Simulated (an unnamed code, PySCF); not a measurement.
Bond stretch in NH, triplet.

Computed with: NEVPT4(SD) = unnamed code with FIC NEVPT4(SD) on CASSCF(6,5)/aug-cc-pVDZ, frozen core; NEVPT2 = SC NEVPT2 on CASSCF(6,5)/aug-cc-pVDZ, frozen core (unnamed code); UHF/3-21G = PySCF with unrestricted Hartree-Fock/3-21G; FCI = full CI/aug-cc-pVDZ, frozen core (unnamed code).

Energies relative to the lowest point of each curve near equilibrium, in kcal/mol:

```json
[
 {"R / Å": "0.83", "NEVPT4(SD)": "34.5", "NEVPT2": "35.0", "UHF/3-21G": "32.2"},
 {"R / Å": "0.93", "NEVPT4(SD)": "8.1", "NEVPT2": "8.3", "UHF/3-21G": "7.2"},
 {"R / Å": "1.00", "NEVPT4(SD)": "1.2", "NEVPT2": "1.3", "UHF/3-21G": "0.9"},
 {"R / Å": "1.04", "NEVPT4(SD)": "0.0", "NEVPT2": "0.0", "UHF/3-21G": "0.0"},
 {"R / Å": "1.09", "NEVPT4(SD)": "0.5", "NEVPT2": "0.4", "UHF/3-21G": "0.7"},
 {"R / Å": "1.28", "NEVPT4(SD)": "13.0", "NEVPT2": "12.8", "UHF/3-21G": "12.8"},
 {"R / Å": "1.40", "NEVPT4(SD)": "24.2", "NEVPT2": "24.0", "UHF/3-21G": "21.7"},
 {"R / Å": "1.89", "NEVPT4(SD)": "59.9", "NEVPT2": "59.6", "UHF/3-21G": "34.5"},
 {"R / Å": "2.27", "NEVPT4(SD)": "70.0", "NEVPT2": "69.5", "UHF/3-21G": "35.6"},
 {"R / Å": "3.13", "NEVPT4(SD)": "73.8", "NEVPT2": "73.2", "UHF/3-21G": "36.0"},
 {"R / Å": "3.62", "NEVPT4(SD)": "74.1", "NEVPT2": "73.4", "UHF/3-21G": "36.1"},
 {"R / Å": "4.14", "NEVPT4(SD)": "74.1", "NEVPT2": "73.4", "UHF/3-21G": "36.2"}
]
```

Q: Estimate the FCI values at these points.

A: 0.83: 34.5; 0.93: 8.1; 1.00: 1.2; 1.04: 0.0; 1.09: 0.5; 1.28: 13.1; 1.40: 24.4; 1.89: 60.3; 2.27: 70.6; 3.13: 74.7; 3.62: 75.0; 4.14: 75.0 (kcal/mol).

The unrestricted determinant behind UHF/3-21G is spin-contaminated at 1.40 to 4.14 Å (<S²> up to 3.0, against 2.00 for a pure triplet).
